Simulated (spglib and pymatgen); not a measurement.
**Nd₄S₃NCl₃ in P6₃mc**

Space group P6₃mc (No. 186); a = 9.3717 Å, b = 9.3717 Å, c = 6.8851 Å, α = 90.00°, β = 90.00°, γ = 120.00°

| atom | site | symmetry | x | y | z |
|---|---|---|---|---|---|
| Nd | 2b | 3m. | 0.6667 | 0.3333 | 0.2866 |
| Nd | 6c | .m. | 0.2022 | 0.4043 | 0.2521 |
| S | 6c | .m. | 0.5326 | 0.0652 | 0.0304 |
| N | 2b | 3m. | 0.3333 | 0.6667 | 0.1310 |
| Cl | 6c | .m. | 0.2626 | 0.1313 | 0.3625 |

In the conventional cell, repeated periodically, the S atom at (0.5326, 0.0652, 0.0304) of the first cell is replaced by Sc; no atom relaxes.

Question: Give the symmetry of the changed crystal and its independent sites.

Answer: Monoclinic, point group m (order 2, from 12), Pearson symbol mS44. Geometry alone; nothing is said of energy. Sites in one of the equivalent settings:

Space group Cm (No. 8); a = 16.232 Å, b = 9.372 Å, c = 6.885 Å, α = β = γ = 90.00°

```
atom  site  symmetry       x       y       z
----  ----  --------  ------  ------  ------
Nd      2a         m  0.3333  0.0000  0.7866
Nd      2a         m  0.1667  0.5000  0.2866
Nd      2a         m  0.2978  0.5000  0.7521
Nd      4b         1  0.3989  0.1968  0.2521
Nd      4b         1  0.1011  0.3032  0.7521
Nd      2a         m  0.2022  0.0000  0.2521
S       2a         m  0.4674  0.0000  0.5304
S       4b         1  0.2337  0.2989  0.0304
S       4b         1  0.2663  0.2011  0.5304
Sc      2a         m  0.0326  0.5000  0.0304
N       2a         m  0.3333  0.0000  0.1310
N       2a         m  0.1667  0.5000  0.6310
Cl      4b         1  0.0657  0.1970  0.3625
Cl      2a         m  0.1313  0.0000  0.8625
Cl      4b         1  0.4343  0.3030  0.8625
Cl      2a         m  0.3687  0.5000  0.3625
```

Structure: Materials Project mp-559514, relaxed with DFT. (spglib and pymatgen; tolerance 0.01 Å.)
